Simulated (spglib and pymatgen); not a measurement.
Dy$_{2}$Ge$_{5}$Rh$_{3}$: one structure

Dy2Ge5Rh3: monoclinic, a = 11.4043 Å, b = 12.0118 Å, c = 5.8729 Å, α = 90.00°, β = 118.81°, γ = 90.00°.

Task: Compute d for (3 -2 0) and (0 2 -1) and their interplanar angle.

Result: d(3 -2 0) = 2.913 Å, d(0 2 -1) = 3.908 Å, angle between normals 129.5°; both lie in the zone [236].

Task: Compute d for (-2 1 3) and (011) and their interplanar angle.

Result: d(-2 1 3) = 1.909 Å, d(011) = 4.730 Å, angle between normals 23.6°; both lie in the zone [-1 1 -1].

Task: Give the spacings of the planes (2 0 -1) and (-1 1 0) and the angle between them.

Result: d(2 0 -1) = 4.979 Å, d(-1 1 0) = 7.682 Å, angle between normals 114.1°; both lie in the zone [112].

The structure is the DFT-relaxed one (GGA, GGA+U or r2SCAN) of Materials Project entry mp-866028. Analysis: spglib and pymatgen, 0.01 Å.
